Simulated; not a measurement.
This concerns the energy of one form of CaSnO3 over another. The value is E(A) − E(B), in meV per atom.

A: CaSnO3 (P4mm), 5 atoms in the cell; this is a structure built by hand that this text hasn't matched to a measured one, k-point mesh 8×8×8 on the run's own vectors.
```yaml
crystal:
  lattice:
    - [4.05093, 0.00000, 0.00000]
    - [0.00000, 4.05093, 0.00000]
    - [0.00000, 0.00000, 4.18268]
  atoms:
    - { symbol: Sn, position: [0.50000, 0.50000, 0.43295] }
    - { symbol: Ca, position: [0.00000, 0.00000, 0.02837] }
    - { symbol: O, position: [0.50000, 0.50000, 0.91350] }
    - { symbol: O, position: [0.50000, 0.00000, 0.36559] }
    - { symbol: O, position: [0.00000, 0.50000, 0.36559] }
```

B: CaSnO3 (Pnma), 20 atoms in the cell, k-point mesh 6×6×4 on the run's own vectors.
```
CaSnO3
1.0
    0.00000     5.57682     0.00000
    0.00000     0.00000     5.74653
    7.99158     0.00000     0.00000
Ca Sn O
4 4 12
Cartesian
  0.00000   4.26196   5.46316
  3.99579   4.10328   0.32855
  3.99579   1.47354   3.20181
  0.00000   1.31486   2.58990
  1.99790   4.18260   2.89585
  1.99790   1.39421   5.76911
  5.99368   1.39421   5.76911
  5.99368   4.18260   2.89585
  1.54989   0.29811   4.04559
  2.44588   2.49025   1.74622
  2.44588   3.08657   4.61948
  1.54989   5.27871   1.17232
  6.44169   5.27871   1.17232
  5.54570   3.08657   4.61948
  5.54570   2.49025   1.74622
  6.44169   0.29811   4.04559
  0.00000   3.58601   3.13850
  3.99579   4.77920   2.65325
  3.99579   0.79762   5.52651
  0.00000   1.99081   0.26524
```

All numbers come from an electronic-structure code, plane waves with PAW, the program's default PAW set, cutoff 420 eV. The structures are at rest with PBE; other levels are single points on them. Neutral cells; Fermi-Dirac smearing of at most 0.05 eV in the solids, energies taken to zero width. The lattices are those relaxed with PBE, so at other levels the solids can be strained, which adds to the spread. Larger cells are relaxed from a start prepared with the learned potential CHGNet, on a coarser mesh till forces fall under 0.03 eV/Å, which some starts already meet. The PAW files were made for PBE and serve at the other functionals too. Space groups of crystals are read within 0.01 Å. Static lattices, no vibrational contributions. Cells are local rest points, mostly with their start's symmetry. Spin-orbit coupling is left out. No phonons were computed, so the higher form may be unstable once its symmetry is let go.

Question: Give the value at the level PBEsol.

Answer: 161 meV/atom for A less B, so CaSnO3 (Pnma) (B) lies lower.

Question: List the value at the remaining levels and say how far they part.

Answer: 
| Level | value (meV/atom) | less PBEsol |
|---|---|---|
| LDA | 174 | 13 |

The levels shown span 13 meV/atom, from PBEsol (161) to LDA (174).
